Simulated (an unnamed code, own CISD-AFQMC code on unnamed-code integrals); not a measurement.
CH2S, SMILES `[CH]S` (H–C–S–H torsion 0°) (charge 0, multiplicity 1).

Z-matrix (Å, degrees):
```
S
C 1 1.6265
H 2 1.0953 1 112.78
H 1 1.3839 2 110.50 3 0.00
```
Charge 0, spin multiplicity 1.

Frozen-core correlation energies in cc-pVDZ at a geometry from B3LYP-D3(BJ)/def2-TZVP, on an HF energy of -436.45586 Ha (<S^2> = 0.00, restricted and unstable towards unrestricted orbitals). Wave-function levels are from the unnamed code, the walk from an own CISD-AFQMC code on the unnamed code integrals (time step 0.005/Ha, trial state from CCSD amplitudes, largest double 0.09).

```csv
level,correlation energy (mHa)
MP2,-252.8
CCSD,-286.2
CCSD(T),-296.8
CCSDTQ,-298.7
```

**Question.** What correlation energy does phaseless AFQMC give, and where does it lie among these levels?

**Answer.** -298.3 ± 0.4 mHa (one standard error). AFQMC minus each level: MP2 -45.5 mHa, CCSD -12.1 mHa, CCSD(T) -1.5 mHa, CCSDTQ +0.3 mHa.
